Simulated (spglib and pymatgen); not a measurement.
Gd2B5 in P2₁/c

Space group P2₁/c (No. 14); a = 7.145 Å, b = 7.157 Å, c = 7.181 Å, α = γ = 90.00°, β = 102.46°

| atom | site | symmetry | x | y | z |
|---|---|---|---|---|---|
| Gd | 4e | 1 | 0.2407 | 0.6846 | 0.2555 |
| Gd | 4e | 1 | 0.2329 | 0.1915 | 0.1290 |
| B | 4e | 1 | 0.6847 | 0.4984 | 0.0384 |
| B | 4e | 1 | 0.9233 | 0.4925 | 0.0718 |
| B | 4e | 1 | 0.4971 | 0.1730 | 0.4605 |
| B | 4e | 1 | 0.5012 | 0.4096 | 0.4099 |
| B | 4e | 1 | 0.5032 | 0.4614 | 0.1734 |

What layers does a cut along (100) meet, and what is the surface unit cell?

Surface mesh 7.157 Å × 7.181 Å, angle 90.0°, area 51.39 Å². The stacking repeats (up to a lateral shift) every 6.977 Å. Layers (atoms within 0.1 Å grouped), per mesh:

| layer | height (Å) | atoms | gap to next (Å) |
|---|---|---|---|
| 1 | 0.02 | B12 | 1.29 |
| 2 | 1.31 | B2 | 0.55 |
| 3 | 1.86 | Gd4 | 1.12 |
| 4 | 2.98 | B2 | 1.07 |
| 5 | 4.05 | B2 | 1.12 |
| 6 | 5.16 | Gd4 | 0.55 |
| 7 | 5.71 | B2 | 1.29 |

Coordinates from mp-28366 of the Materials Project (computed, not measured). (spglib and pymatgen; tolerance 0.01 Å.)
